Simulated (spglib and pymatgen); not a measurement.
Space group Fd-3m, origin choice 1 (No. 227); a = b = c = 8.0603 Å, α = β = γ = 90.00°

```csv
atom,site,symmetry,x,y,z
Pb,8b,-43m,0.5000,0.5000,0.5000
Au,16c,.-3m,0.1250,0.1250,0.1250
```

### Question
List all atoms of the conventional cell.

### Answer
24 atoms, in fractional coordinates:

```tsv
atom	x	y	z
Pb	0.0000	0.0000	0.5000
Pb	0.0000	0.5000	0.0000
Pb	0.2500	0.2500	0.7500
Pb	0.2500	0.7500	0.2500
Pb	0.5000	0.0000	0.0000
Pb	0.5000	0.5000	0.5000
Pb	0.7500	0.2500	0.2500
Pb	0.7500	0.7500	0.7500
Au	0.1250	0.1250	0.1250
Au	0.1250	0.3750	0.3750
Au	0.1250	0.6250	0.6250
Au	0.1250	0.8750	0.8750
Au	0.3750	0.1250	0.3750
Au	0.3750	0.3750	0.1250
Au	0.3750	0.6250	0.8750
Au	0.3750	0.8750	0.6250
Au	0.6250	0.1250	0.6250
Au	0.6250	0.3750	0.8750
Au	0.6250	0.6250	0.1250
Au	0.6250	0.8750	0.3750
Au	0.8750	0.1250	0.8750
Au	0.8750	0.3750	0.6250
Au	0.8750	0.6250	0.3750
Au	0.8750	0.8750	0.1250
```

The structure is the DFT-relaxed one (GGA, GGA+U or r2SCAN) of Materials Project entry mp-19871. Worked out with spglib and pymatgen to 0.01 Å.
